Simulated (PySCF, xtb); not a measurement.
Ti(Cl)2(NH2) (Cl2H2NTi), SMILES [NH2][Ti]([Cl])[Cl] (connectivity only; charge and spin as stated), neutral, multiplicity 2. Other conformers were not sampled.

Harmonic wavenumbers (cm⁻¹) from GFN2-xTB run with xtb 6.7.1 at its own minimum, in rising order: 81, 97, 104, 243, 346, 409, 457, 472, 643, 1477, 3316, 3339.

What does PySCF with r2SCAN-D4/def2-SVP give at its own minimum? (The exact figures need the calculation; the answer reports its results.)

88, 96, 132, 284, 380, 403, 503, 528, 738, 1472, 3517, 3621. Paired by order, the mean absolute difference is 67 cm⁻¹ and the zero-point energies are 15.7 and 16.8 kcal/mol.
